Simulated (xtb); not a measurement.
F3Si, charge +1, singlet, geometry from GFN2-xTB (a state made from the parent by changing its charge), atoms displaced at random by about 0.02 Å a coordinate.

The xtb input:
```
$ xtb mol.xyz --gfn 1 --chrg 1 --opt --json

# file mol.xyz
4

F      1.51610924    -0.01298711     0.03819843
Si     0.02292288    -0.01029262     0.01042562
F     -0.76811100     1.34933724     0.03151993
F     -0.76774806    -1.32110375    -0.06068581
```

Task: What does this run give for the total energy at the end of the optimisation, HOMO-LUMO gap?

Result: 
```yaml
total_energy_at_the_end_of_the_optimisation: -16.9100 Eh
HOMO-LUMO gap: 5.20 eV
```
